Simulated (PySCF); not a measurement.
Gas-phase reaction: 5 SiH2Br2 → HBr + Si2H6 + 3 SiHBr3

Energies from PySCF, thermal terms from the rigid-rotor harmonic-oscillator model, ideal gas at 1 bar. † marks an energy on the PBE0/def2-TZVP geometry and frequencies; other levels use their own. CCSD(T) freezes the core. 6-31G* has spherical d functions here. All species are closed-shell singlets. Br: all electrons, no relativistic terms. CCSD(T) isn't extrapolated to the basis-set limit; its ΔH°(298 K) is 76.7 kJ in def2-SVP and 83.9 kJ in def2-TZVPP. The harmonic model lacks anharmonicity and excited electronic states, which grow with temperature; levels with a mode under 35 cm⁻¹ are left out. Internal rotation in Si2H6 is treated as a harmonic vibration of one conformer, which makes the entropy rough. Soft modes under 120 cm⁻¹ make the harmonic entropy rough for SiH2Br2, SiHBr3.

| level | ΔE electronic, kJ | ΔH°(298 K), kJ | ΔS°(298 K), J/K | ΔG°(2000 K), kJ |
|---|---|---|---|---|
| CCSD(T)/def2-SVP† | 82 | 77 | -30 | 112 |
| HF/6-31G* | 144 | 135 | -34 | 174 |
| HF/def2-TZVP† | 138 | 132 | -30 | 167 |
| M06-2X/def2-TZVP† | 111 | 106 | -30 | 140 |
| PBE/def2-SVP | 67 | 62 | -29 | 96 |
| PBE/def2-TZVP† | 80 | 74 | -30 | 109 |
| r2SCAN/def2-TZVP† | 90 | 85 | -30 | 119 |
| LDA/def2-TZVP† | 66 | 61 | -30 | 95 |
| ωB97M-V/def2-TZVP† | 97 | 91 | -30 | 126 |
ΔH° is lowest at LDA/def2-TZVP† and highest at HF/6-31G*. No reference value is set beside these.
